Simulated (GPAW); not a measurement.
# Ballistic transport through thiophene-2,5-dithiol between two Al chains, from relaxation to T(E)

Aim: the conductance of thiophene-2,5-dithiol between two Al chains after relaxation, and whether geometry, basis or functional moves it most.

Main program and level: GPAW 26.7.0; GPAW LCAO, PAW setups; relaxation of the junction within the symmetry of its start, lead ends held, in the first sound run; inputs show where later runs differ.

Most raw output is cut from this account.

### 1. The starting structure

The cell holds 23 atoms: 14 Al, 3 S, 2 H and 4 C. Its edges and angles: a = 16.046 Å, b = 9.000 Å, c = 37.657 Å, α = 90.0°, β = 90.0°, γ = 90.0°. Regions: left lead, 7 atoms (7 Al); channel, 9 atoms (3 S, 2 H and 4 C); right lead, 7 atoms (7 Al). Vacuum lies along a and b. The structure is stacked along c, and the current runs across the ab planes.

### 2. Relaxation

Transmission follows bond lengths closely, so the atoms between the held lead ends are relaxed first, within whatever symmetry the start has.

Input file run.py:

```python
import json
from ase import Atoms
from ase.constraints import FixAtoms
from ase.optimize import BFGS
from gpaw import GPAW, FermiDirac

device = Atoms(
    ['Al', 'Al', 'Al', 'Al', 'Al', 'Al', 'Al', 'S', 'H', 'C', 'C', 'S', 'C', 'C', 'H', 'S', 'Al', 'Al', 'Al', 'Al', 'Al', 'Al', 'Al'],
    positions=[
        [8.02323, 4.50000, 1.20000],
        [8.02323, 4.50000, 3.60000],
        [8.02323, 4.50000, 6.00000],
        [8.02323, 4.50000, 8.40000],
        [8.02323, 4.50000, 10.80000],
        [8.02323, 4.50000, 13.20000],
        [8.02323, 4.50000, 15.60000],
        [10.20282, 4.50000, 15.89903],
        [12.79647, 4.50000, 17.50412],
        [10.62433, 4.50000, 17.59898],
        [11.90127, 4.50000, 18.11453],
        [9.44004, 4.50000, 18.82838],
        [11.90127, 4.50000, 19.54223],
        [10.62433, 4.50000, 20.05779],
        [12.79647, 4.50000, 20.15264],
        [10.20282, 4.49999, 21.75774],
        [8.02323, 4.50000, 22.05676],
        [8.02323, 4.50000, 24.45676],
        [8.02323, 4.50000, 26.85676],
        [8.02323, 4.50000, 29.25676],
        [8.02323, 4.50000, 31.65676],
        [8.02323, 4.50000, 34.05676],
        [8.02323, 4.50000, 36.45676]],
    cell=[[16.04647, 0.0, 0.0], [0.0, 9.0, 0.0], [0.0, 0.0, 37.65676]],
    pbc=True)

device.set_constraint(FixAtoms([0, 1, 2, 3, 4, 5, 17, 18, 19, 20, 21, 22]))
device.calc = GPAW(mode='lcao', basis='dzp', xc='PBE', h=0.18,
                   kpts={'size': (1, 1, 2), 'gamma': True},
                   symmetry={'tolerance': 1e-3, 'extra_ids': [1, 1, 1, 1, 1, 1, 0, 0, 0, 0, 0, 0, 0, 0, 0, 0, 0, 1, 1, 1, 1, 1, 1]},
                   occupations=FermiDirac(0.1), maxiter=250,
                   mixer=dict(beta=0.1, nmaxold=8, weight=100.0),
                   convergence=dict(density=0.0001), txt='relax.txt')
path = []
opt = BFGS(device, maxstep=0.15)
opt.attach(lambda: path.append((device.get_potential_energy(), device.positions.tolist(), device.get_forces().tolist())))
relaxed = bool(opt.run(fmax=0.05, steps=50))
json.dump(dict(relaxed=relaxed, path=path, positions=device.positions.tolist(), moments=device.get_magnetic_moments().tolist(),
               forces=device.get_forces(apply_constraint=False).tolist()), open('result.json', 'w'))
```

Run with:

```bash
$ OMP_NUM_THREADS=1 OPENBLAS_NUM_THREADS=1 python run.py
```

Run time: 30 min. Hardware: 1 thread of Arm Neoverse V2, shared host; peak memory 2.4 GiB.

Step by step (22 of 36):

| step | energy less that of the first step (eV) | largest force (eV/Å) |
| --- | --- | --- |
| 1 | 0.0000 | 1.6757 |
| 3 | -0.3285 | 0.9571 |
| 4 | -0.4107 | 0.7922 |
| 6 | -0.4911 | 0.4125 |
| 8 | -0.5163 | 0.2379 |
| 9 | -0.5197 | 0.1674 |
| 11 | -0.5244 | 0.1375 |
| 13 | -0.5267 | 0.0922 |
| 14 | -0.5275 | 0.0997 |
| 16 | -0.5296 | 0.0988 |
| 18 | -0.5314 | 0.1575 |
| 19 | -0.5325 | 0.1227 |
| 21 | -0.5357 | 0.0711 |
| 23 | -0.5378 | 0.1082 |
| 24 | -0.5403 | 0.1253 |
| 26 | -0.5614 | 0.2411 |
| 28 | -0.5781 | 0.2987 |
| 29 | -0.5892 | 0.1568 |
| 31 | -0.5992 | 0.0917 |
| 33 | -0.5994 | 0.0747 |
| 34 | -0.6008 | 0.0651 |
| 36 | -0.6023 | 0.0227 |

The atoms that moved most (Å):

| atom | dx | dy | dz | length |
| --- | --- | --- | --- | --- |
| Al7 | -0.530 | 0.000 | 0.197 | 0.565 |
| Al17 | -0.530 | 0.000 | -0.197 | 0.565 |
| S12 | -0.478 | 0.000 | 0.000 | 0.478 |
| C14 | -0.429 | 0.000 | 0.037 | 0.430 |
| C10 | -0.429 | 0.000 | -0.037 | 0.430 |
| C13 | -0.422 | 0.000 | -0.002 | 0.422 |
| C11 | -0.422 | 0.000 | 0.002 | 0.422 |
| H15 | -0.404 | 0.000 | 0.010 | 0.404 |

The relaxation lowered the energy of the cell by 0.602 eV (energies extrapolated to zero smearing; the optimiser's log prints free energies). The largest force left on a free atom is 0.023 eV/Å.

### 3. Double-zeta polarised basis

Localised orbitals split the wire into layers that couple to their neighbours alone, which is what the Green's function method needs; double zeta with polarisation is the usual level for numbers.

This step: GPAW LCAO, PAW setups; Landauer transmission from Green's functions with principal layers (ASE), zero bias (GPAW 26.7.0).

Input file run.py:

```python
import json
import numpy as np
from ase import Atoms
from ase.transport.calculators import TransportCalculator
from gpaw import GPAW, FermiDirac
from gpaw.lcao.tools import get_lcao_hamiltonian
from scipy.linalg import eigh

# The junction with lead layers at both ends, along the third cell vector
device = Atoms(
    ['Al', 'Al', 'Al', 'Al', 'Al', 'Al', 'Al', 'S', 'H', 'C', 'C', 'S', 'C', 'C', 'H', 'S', 'Al', 'Al', 'Al', 'Al', 'Al', 'Al', 'Al'],
    positions=[
        [8.02323, 4.50000, 1.20000],
        [8.02323, 4.50000, 3.60000],
        [8.02323, 4.50000, 6.00000],
        [8.02323, 4.50000, 8.40000],
        [8.02323, 4.50000, 10.80000],
        [8.02323, 4.50000, 13.20000],
        [7.49311, 4.50000, 15.79651],
        [9.80741, 4.50000, 15.84867],
        [12.39279, 4.50000, 17.49378],
        [10.19566, 4.50000, 17.56224],
        [11.47918, 4.50000, 18.11670],
        [8.96164, 4.50000, 18.82838],
        [11.47918, 4.50000, 19.54006],
        [10.19566, 4.50000, 20.09453],
        [12.39279, 4.50000, 20.16298],
        [9.80741, 4.49999, 21.80810],
        [7.49311, 4.50000, 21.86025],
        [8.02323, 4.50000, 24.45676],
        [8.02323, 4.50000, 26.85676],
        [8.02323, 4.50000, 29.25676],
        [8.02323, 4.50000, 31.65676],
        [8.02323, 4.50000, 34.05676],
        [8.02323, 4.50000, 36.45676]],
    cell=[[16.04647, 0.0, 0.0], [0.0, 9.0, 0.0], [0.0, 0.0, 37.65676]],
    pbc=True)

# One principal layer of the lead: the first 4 atoms of the device
lead = Atoms(
    ['Al', 'Al', 'Al', 'Al'],
    positions=[
        [8.02323, 4.50000, 1.20000],
        [8.02323, 4.50000, 3.60000],
        [8.02323, 4.50000, 6.00000],
        [8.02323, 4.50000, 8.40000]],
    cell=[[16.04647, 0.0, 0.0], [0.0, 9.0, 0.0], [0.0, 0.0, 9.6]],
    pbc=True)

settings = dict(mode='lcao', basis='dzp', xc='PBE', h=0.2,
                occupations=FermiDirac(0.1), maxiter=250,
                mixer=dict(beta=0.1, nmaxold=8, weight=100.0),
                convergence=dict(density=0.0001))
energies = np.arange(-2, 2 + 1e-9, 0.025)
eta = 0.0001
n1, n2 = 1, 1
# k and -k transmit alike, so half of the mesh across the current serves
mesh = [(i, j) for i in range(n1) for j in range(n2) if (i, j) <= (-i % n1, -j % n2)]
weights = np.array([1 if (i, j) == (-i % n1, -j % n2) else 2 for i, j in mesh]) / (n1 * n2)


def ground_state(atoms, size, txt):
    atoms.calc = GPAW(kpts={'size': size, 'gamma': True}, symmetry={'tolerance': 1e-3}, txt=txt, **settings)
    atoms.get_potential_energy()
    return atoms.calc.get_fermi_level()


def blocks(atoms, fermi, points, nz, cells):
    """H - E_F S and S between cell 0 and the cells above it, at each point across the current."""
    kz = np.arange(nz) / nz
    calc = atoms.calc.fixed_density(kpts=[(*k, z) for k in points for z in kz], symmetry='off', txt=None)
    H, S = get_lcao_hamiltonian(calc)
    H = (H - fermi * S).reshape(len(H), len(points), nz, *S.shape[1:])
    S = S.reshape(H.shape[1:])
    phases = [np.exp(-2j * np.pi * kz * R) / nz for R in cells]
    return [(np.einsum('skzij,z->ksij', H, p), np.einsum('kzij,z->kij', S, p)) for p in phases]


def pair(a, b):
    return np.block([[a, b], [b.T.conj(), a]])


def count_channels(h, s, cells, nk=240):
    """Half the number of times that the lead's bands cross each energy, unfolded to its shortest repeat."""
    b = len(h) // cells
    bands = []
    for k in (np.arange(nk + 1) + 0.5) / nk:
        hk, sk = h[:b, :b].copy(), s[:b, :b].copy()
        for R in range(1, cells):
            phase, block = np.exp(2j * np.pi * k * R), slice(R * b, (R + 1) * b)
            hk += h[:b, block] * phase + (h[:b, block] * phase).T.conj()
            sk += s[:b, block] * phase + (s[:b, block] * phase).T.conj()
        w, u = eigh(sk)
        x = u[:, w > 1e-5] / w[w > 1e-5]**0.5  # drop near-dependent combinations
        bands.append(np.r_[eigh(x.T.conj() @ hk @ x, eigvals_only=True), [1e9] * (w <= 1e-5).sum()])
    below = np.array(bands)[:, :, None] < energies
    return (below[1:] != below[:-1]).sum((0, 1)) / 2


fermi_lead = ground_state(lead, (1, 1, 12), 'lead.txt')
fermi_device = ground_state(device, (1, 1, 2), 'device.txt')
T, channels, eigen, tail, misfit, shifts = [], [], [], 0.0, 0.0, []
for first in range(0, len(mesh), 210):
    points = [(i / n1, j / n2) for i, j in mesh[first:first + 210]]
    (H0k, S0k), (H1k, S1k), (H2k, _) = blocks(lead, fermi_lead, points, 5, range(3))
    [(Hk, Sk)] = blocks(device, fermi_device, points, 2, [0])
    tail = max(tail, abs(H2k).max())
    for H0, S0, H1, S1, H, S in zip(H0k, S0k, H1k, S1k, Hk, Sk):
        n = len(S0)
        # Shift the lead onto the potential of the device's first layer
        shift = ((H[:, 0, 0] - H0[:, 0, 0]) / S0[0, 0]).real.mean()
        shifts.append(shift)
        misfit = max(misfit, abs(H[:, :n, :n] - H0 - shift * S0).max())
        Tk, Ck, Ek = [], [], []
        for s in range(len(H)):
            t = s % len(H0)  # a lead without moments serves both spins
            h1, s1 = pair(H0[t] + shift * S0, H1[t] + shift * S1), pair(S0, S1)
            leads = dict(h1=h1, s1=s1, energies=energies, eta=eta, eta1=eta, eta2=eta)
            calc = TransportCalculator(h=H[s], s=S, eigenchannels=3, **leads)
            Tk.append(calc.get_transmission())
            Ek.append(np.sort(calc.eigenchannels_ne, axis=0)[::-1])
            Ck.append(count_channels(h1, s1, 8))
        T.append(Tk)
        channels.append(Ck)
        eigen.append(Ek)
T, channels = np.array(T), np.array(channels)
mean, open_channels = np.einsum('kse,k->se', T, weights), np.einsum('kse,k->se', channels, weights)

print(f'basis functions: device {len(S)}, principal layer {n}')
print(f'Fermi level: lead {fermi_lead:.4f} eV, device {fermi_device:.4f} eV; lead shifted by {np.mean(shifts):.4f} eV')
print(f'largest coupling past the next layer {tail:.2e} eV, largest misfit of the first layer {misfit:.3f} eV')
print('  E-E_F (eV)   ' + 'T (one spin)  channels')
for e, t, c in zip(energies, mean.T, open_channels.T):
    print(f'{e:10.3f}  ', *[f'{x:11.4e}' for x in t], *[f'{x:9.4f}' for x in c])

kT = 8.617333e-5 * 300
fine = np.linspace(energies[0], energies[-1], 4001)
both = np.exp(np.interp(fine, energies, np.log(np.maximum(mean.sum(0) * 2 / len(mean), 1e-30))))
fermi = lambda mu: 1 / (1 + np.exp(np.clip((fine - mu) / kT, -200, 200)))
slope = fermi(0) * (1 - fermi(0)) / kT
G = np.trapezoid(both * slope, fine) / 2
seebeck = -np.trapezoid(both * slope * fine, fine) / (2 * G * 300) * 1e6
print(f'conductance at 300 K: {G:.5g} G0 a cell; thermopower {seebeck:.4g} uV/K')
bias = [0.1, 0.2, 0.5, 1.0, 1.5, 2.0]
current = [38.74 * np.trapezoid(both * (fermi(V / 2) - fermi(-V / 2)), fine) for V in bias]
for V, I in zip(bias, current):
    print(f'current from the zero-bias T(E) at {V} V: {I:.5g} uA')
zero = abs(energies).argmin()
json.dump(dict(energies=energies.tolist(), T=mean.tolist(), channels=open_channels.tolist(), G=G, seebeck=seebeck,
               bias=bias, current=current, tail=tail, misfit=misfit, shift=np.mean(shifts), n_device=len(S), n_lead=n,
               fermi=[fermi_lead, fermi_device], energy=device.get_potential_energy(),
               moments=device.get_magnetic_moments().tolist(), mesh=mesh, weights=weights.tolist(),
               T_k=T[:, :, zero].tolist(), eigen=np.array(eigen[0]).tolist()), open('result.json', 'w'))
```

It took 93 s on 1 thread; peak memory 1.9 GiB.

This step gave:

```
conductance                                             : 0.2147 G₀
largest coupling past the next principal layer          : 1.29e-15 eV
largest misfit of the first principal layer             : 0.08610 eV
shift that aligns the lead                              : 0.01839 eV
basis functions of the junction                         : 283
basis functions of a principal layer                    : 52
transmission at the Fermi level (one spin)              : 0.2117
open channels of the lead at the Fermi level (one spin) : 2
```

One spin. Table of transmission, zone mean by energy, zero at the Fermi level:

| energy (eV) | transmission, zone mean |
| --- | --- |
| -2.000 | 0.00222 |
| -1.900 | 0.00244 |
| -1.800 | 0.00280 |
| -1.700 | 0.00327 |
| -1.600 | 0.00361 |
| -1.500 | 0.00274 |
| -1.400 | 1.6e-4 |
| -1.300 | 4.0e-4 |
| -1.200 | 2.1e-11 |
| -1.100 | 3.5e-12 |
| -1.000 | 1.5e-12 |
| -0.900 | 1.1e-12 |
| -0.800 | 1.1e-12 |
| -0.700 | 1.4e-12 |
| -0.600 | 2.5e-12 |
| -0.500 | 6.2e-11 |
| -0.400 | 6.3e-9 |
| -0.325 | 0.592 |
| -0.300 | 0.208 |
| -0.200 | 0.903 |
| -0.175 | 0.976 |
| -0.100 | 0.293 |
| 0.000 | 0.212 |
| 0.100 | 0.152 |
| 0.200 | 0.109 |
| 0.300 | 0.0845 |
| 0.400 | 0.0717 |
| 0.500 | 0.0659 |
| 0.600 | 0.0645 |
| 0.700 | 0.0663 |
| 0.800 | 0.0712 |
| 0.900 | 0.0791 |
| 1.000 | 0.0940 |
| 1.100 | 0.113 |
| 1.200 | 0.137 |
| 1.300 | 0.168 |
| 1.400 | 0.205 |
| 1.500 | 0.251 |
| 1.600 | 0.302 |
| 1.700 | 0.356 |
| 1.800 | 0.406 |
| 1.900 | 0.446 |
| 2.000 | 0.468 |

Crossings of the lead's bands, unfolded to its shortest repeat. Open channels, zone mean against energy, zero at the Fermi level:

| energy (eV) | open channels, zone mean |
| --- | --- |
| -2.000 | 1 |
| -1.800 | 1 |
| -1.600 | 1 |
| -1.400 | 1 |
| -1.200 | 0 |
| -1.000 | 0 |
| -0.800 | 0 |
| -0.600 | 0 |
| -0.400 | 0 |
| -0.200 | 2 |
| 0.000 | 2 |
| 0.200 | 2 |
| 0.400 | 2 |
| 0.600 | 2 |
| 0.800 | 2 |
| 1.000 | 3 |
| 1.200 | 3 |
| 1.400 | 3 |
| 1.600 | 3 |
| 1.800 | 3 |
| 2.000 | 3 |

Not self-consistent under bias; the bias window is split evenly. The current through one cell, from the zero-bias transmission by bias:

| bias (V) | current through one cell, from the zero-bias transmission (μA) |
| --- | --- |
| 0.100 | 1.68 |
| 0.200 | 3.50 |
| 0.500 | 10.8 |
| 1.000 | 14.7 |
| 1.500 | 15.9 |
| 2.000 | 17.5 |

The transmission of the three most open eigenchannels by energy, zero at the Fermi level:

| energy (eV) | channel 1 | channel 2 | channel 3 |
| --- | --- | --- | --- |
| -2.000 | 0.00222 | 0 | 0 |
| -1.900 | 0.00244 | 0 | 0 |
| -1.800 | 0.00280 | 0 | 0 |
| -1.700 | 0.00327 | 0 | 0 |
| -1.600 | 0.00361 | 0 | 0 |
| -1.500 | 0.00274 | 0 | 0 |
| -1.400 | 1.6e-4 | 0 | 0 |
| -1.300 | 4.0e-4 | 0 | 0 |
| -1.200 | 2.1e-11 | 0 | 0 |
| -1.100 | 3.3e-12 | 0 | 0 |
| -1.000 | 1.4e-12 | 0 | 0 |
| -0.900 | 0 | 0 | 0 |
| -0.800 | 0 | 0 | 0 |
| -0.700 | 1.2e-12 | 0 | 0 |
| -0.600 | 2.4e-12 | 0 | 0 |
| -0.500 | 5.4e-11 | 7.6e-12 | 0 |
| -0.400 | 6.2e-9 | 1.2e-10 | 1.2e-12 |
| -0.300 | 0.127 | 0.0812 | 2.2e-12 |
| -0.200 | 0.768 | 0.134 | 0 |
| -0.100 | 0.186 | 0.107 | 0 |
| 0.000 | 0.182 | 0.0292 | 0 |
| 0.100 | 0.141 | 0.0112 | 0 |
| 0.200 | 0.104 | 0.00485 | 0 |
| 0.300 | 0.0822 | 0.00236 | 0 |
| 0.400 | 0.0704 | 0.00126 | 0 |
| 0.500 | 0.0652 | 7.1e-4 | 1.4e-12 |
| 0.600 | 0.0641 | 4.2e-4 | 3.6e-12 |
| 0.700 | 0.0661 | 2.5e-4 | 1.3e-11 |
| 0.800 | 0.0710 | 1.5e-4 | 7.4e-11 |
| 0.900 | 0.0790 | 1.0e-4 | 1.4e-9 |
| 1.000 | 0.0906 | 0.00306 | 3.2e-4 |
| 1.100 | 0.107 | 0.00568 | 5.4e-4 |
| 1.200 | 0.128 | 0.00792 | 7.2e-4 |
| 1.300 | 0.157 | 0.0101 | 9.2e-4 |
| 1.400 | 0.192 | 0.0124 | 0.00113 |
| 1.500 | 0.235 | 0.0149 | 0.00138 |
| 1.600 | 0.283 | 0.0177 | 0.00164 |
| 1.700 | 0.333 | 0.0210 | 0.00194 |
| 1.800 | 0.379 | 0.0249 | 0.00226 |
| 1.900 | 0.414 | 0.0296 | 0.00262 |
| 2.000 | 0.430 | 0.0353 | 0.00300 |

Couplings past the next layer reach 1.3e-15 eV, small enough to drop; the matrix elements of the cell's first layer differ from the bulk lead's by up to 0.086 eV. That layer keeps its own values in the calculation, and only beyond it is the lead taken as perfect. The Fermi levels of lead and junction count from different zeros of potential, one for each periodic cell; with both set to zero, the small remaining shift is what aligns them. By hand: G = 0.2147 × 77.48 μS = 16.6 μS, a resistance of 60.1 kΩ; at 0.1 V a linear junction would pass 1.66 μA, and the integral over the bias window gives 1.68 μA.

### 4. Single-zeta polarised basis

The second zeta is dropped, the polarisation orbitals stay.

run.py, as its differences from that of step 3:

```diff
@@ -49,3 +49,3 @@
 
-settings = dict(mode='lcao', basis='dzp', xc='PBE', h=0.2,
+settings = dict(mode='lcao', basis='szp(dzp)', xc='PBE', h=0.2,
                 occupations=FermiDirac(0.1), maxiter=250,
```

Wall time 75 s (1 thread); peak memory 1.8 GiB.

Numbers from this step:

```yaml
conductance: 0.1693 G₀
largest_coupling_past_the_next_principal_layer: 1.40e-15 eV
largest_misfit_of_the_first_principal_layer: 0.09314 eV
shift_that_aligns_the_lead: 0.02509 eV
basis_functions_of_the_junction: 197
basis_functions_of_a_principal_layer: 36
transmission_at_the_fermi_level_one_spin: 0.1677
```

One spin. Table of transmission, zone mean by energy, zero at the Fermi level:

energy (eV), transmission, zone mean and a bar:
```
   -2.000       0.00 
   -1.800       0.01 
   -1.600       0.02 
   -1.400       0.02 #
   -1.200       0.00 
   -1.000       0.00 
   -0.800       0.00 
   -0.600       0.00 
   -0.400       0.00 
   -0.300       0.27 ########
   -0.200       1.04 ##############################
    0.000       0.17 #####
    0.200       0.09 ###
    0.400       0.06 ##
    0.600       0.06 ##
    0.800       0.07 ##
    1.000       0.10 ###
    1.200       0.16 #####
    1.400       0.25 #######
    1.600       0.37 ###########
    1.800       0.52 ###############
    2.000       0.63 ##################
```

Crossings of the lead's bands, unfolded to its shortest repeat. The open channels, zone mean by energy, zero at the Fermi level:

| energy (eV) | open channels, zone mean |
| --- | --- |
| -2.000 | 1 |
| -1.900 | 1 |
| -1.800 | 1 |
| -1.700 | 1 |
| -1.600 | 1 |
| -1.500 | 1 |
| -1.400 | 1 |
| -1.300 | 0 |
| -1.200 | 0 |
| -1.100 | 0 |
| -1.000 | 0 |
| -0.900 | 0 |
| -0.800 | 0 |
| -0.700 | 0 |
| -0.600 | 0 |
| -0.500 | 0 |
| -0.400 | 0 |
| -0.300 | 2 |
| -0.200 | 2 |
| -0.100 | 2 |
| 0.000 | 2 |
| 0.100 | 2 |
| 0.200 | 2 |
| 0.300 | 2 |
| 0.400 | 2 |
| 0.500 | 2 |
| 0.600 | 2 |
| 0.700 | 2 |
| 0.800 | 3 |
| 0.900 | 3 |
| 1.000 | 3 |
| 1.100 | 3 |
| 1.200 | 3 |
| 1.300 | 3 |
| 1.400 | 3 |
| 1.500 | 3 |
| 1.600 | 3 |
| 1.700 | 3 |
| 1.800 | 3 |
| 1.900 | 3 |
| 2.000 | 3 |

Not self-consistent under bias; the bias window is split evenly. The current through one cell, from the zero-bias transmission by bias:

| bias (V) | current through one cell, from the zero-bias transmission (μA) |
| --- | --- |
| 0.100 | 1.32 |
| 0.200 | 2.74 |
| 0.500 | 9.04 |
| 1.000 | 12.0 |
| 1.500 | 13.2 |
| 2.000 | 14.8 |

The transmission of the three most open eigenchannels by energy, zero at the Fermi level:

| energy (eV) | channel 1 | channel 2 | channel 3 |
| --- | --- | --- | --- |
| -2.000 | 0.00462 | 0 | 0 |
| -1.800 | 0.00695 | 0 | 0 |
| -1.600 | 0.0152 | 0 | 0 |
| -1.400 | 0.0199 | 0 | 0 |
| -1.200 | 0 | 0 | 0 |
| -1.000 | 0 | 0 | 0 |
| -0.800 | 0 | 0 | 0 |
| -0.600 | 0 | 0 | 0 |
| -0.400 | 3.6e-11 | 3.1e-11 | 0 |
| -0.200 | 0.969 | 0.0696 | 0 |
| 0.000 | 0.137 | 0.0310 | 0 |
| 0.200 | 0.0832 | 0.00479 | 0 |
| 0.400 | 0.0620 | 0.00117 | 2.0e-12 |
| 0.600 | 0.0602 | 3.7e-4 | 2.8e-11 |
| 0.800 | 0.0701 | 0.00204 | 2.2e-4 |
| 1.000 | 0.0952 | 0.00866 | 7.2e-4 |
| 1.200 | 0.144 | 0.0139 | 0.00111 |
| 1.400 | 0.226 | 0.0200 | 0.00159 |
| 1.600 | 0.344 | 0.0280 | 0.00217 |
| 1.800 | 0.476 | 0.0393 | 0.00284 |
| 2.000 | 0.566 | 0.0560 | 0.00362 |

The conductance, 0.169 G₀, lies 21 % below that of the dzp run.

### 5. GPAW, sz: basis = "sz(dzp)"

One function for each valence shell of the setup, as for a first survey of a large system.

run.py, as its differences from that of step 4:

```diff
@@ -49,3 +49,3 @@
 
-settings = dict(mode='lcao', basis='szp(dzp)', xc='PBE', h=0.2,
+settings = dict(mode='lcao', basis='sz(dzp)', xc='PBE', h=0.2,
                 occupations=FermiDirac(0.1), maxiter=250,
```

Run time: 53 s. Hardware: 1 thread; peak memory 1.7 GiB.

This step gave:

```
conductance                                    : 0.1579 G₀
largest coupling past the next principal layer : 7.55e-16 eV
largest misfit of the first principal layer    : 0.1201 eV
shift that aligns the lead                     : 0.03452 eV
basis functions of the junction                : 86
basis functions of a principal layer           : 16
transmission at the Fermi level (one spin)     : 0.1547
```

The conductance, 0.158 G₀, lies 26 % below that of the dzp run.

(Continued in part 2 of 2.)

[Logs are printed without paths, hosts, clocks, repeated set-up lines and the standing remarks that a program may print on its own settings, such as how far it seeks lower states.]

[Hosts, paths, dates, database ids (printed as entryN), source tags and the programs' standing remarks are cut or masked in the printed files.]
